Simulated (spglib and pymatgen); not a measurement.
The cell below is in an arbitrary setting: basis, origin, orientation and order of atoms are not standard.

```yaml
crystal:
  lattice:
    - [-13.31204, 0.70290, -1.36959]
    - [2.73782, -5.83549, -3.30246]
    - [6.33418, -1.84035, 3.04888]
  atoms:
    - { symbol: As, position: [0.94558, 0.01377, 0.50451] }
    - { symbol: As, position: [0.27528, 0.31719, 0.50451] }
    - { symbol: Bi, position: [0.62392, 0.91536, 0.50451] }
    - { symbol: Bi, position: [0.59694, 0.41560, 0.50451] }
    - { symbol: O, position: [0.37433, 0.66548, 0.03231] }
    - { symbol: O, position: [0.01939, 0.26403, 0.50451] }
    - { symbol: O, position: [0.50008, 0.43853, 0.00011] }
    - { symbol: O, position: [0.00448, 0.43853, 0.00891] }
    - { symbol: O, position: [0.80873, 0.96058, 0.50451] }
    - { symbol: O, position: [0.84653, 0.66548, 0.97671] }
    - { symbol: O, position: [0.41213, 0.37038, 0.50451] }
    - { symbol: O, position: [0.72078, 0.89243, 0.00891] }
    - { symbol: O, position: [0.20147, 0.06693, 0.50451] }
    - { symbol: O, position: [0.21638, 0.89243, 0.00011] }
    - { symbol: Pb, position: [0.94828, 0.54534, 0.50451] }
    - { symbol: Pb, position: [0.27258, 0.78562, 0.50451] }
```

### Question
Find the space group, the conventional cell and the occupied Wyckoff positions.

### Answer
Monoclinic, point group 2/m, Pearson symbol mS32; the primitive cell holds 16 atoms. Sites, in one of the equivalent choices of origin:

Space group C2/m (No. 12); a = 13.4008 Å, b = 5.6247 Å, c = 7.2426 Å, α = γ = 90.00°, β = 111.79°

| atom | site | symmetry | x | y | z |
|---|---|---|---|---|---|
| Bi | 4i | m | 0.0135 | 0.0000 | 0.2499 |
| As | 4i | m | 0.3352 | 0.0000 | 0.3483 |
| Pb | 4i | m | 0.1622 | 0.5000 | 0.1201 |
| O | 4i | m | 0.1983 | 0.0000 | 0.2951 |
| O | 8j | 1 | 0.3581 | 0.2478 | 0.2270 |
| O | 4i | m | 0.0910 | 0.5000 | 0.4014 |
| O | 4g | 2 | 0.0000 | 0.2361 | 0.0000 |

Structure: Materials Project mp-554493, relaxed with DFT. Analysis: spglib and pymatgen, 0.01 Å.
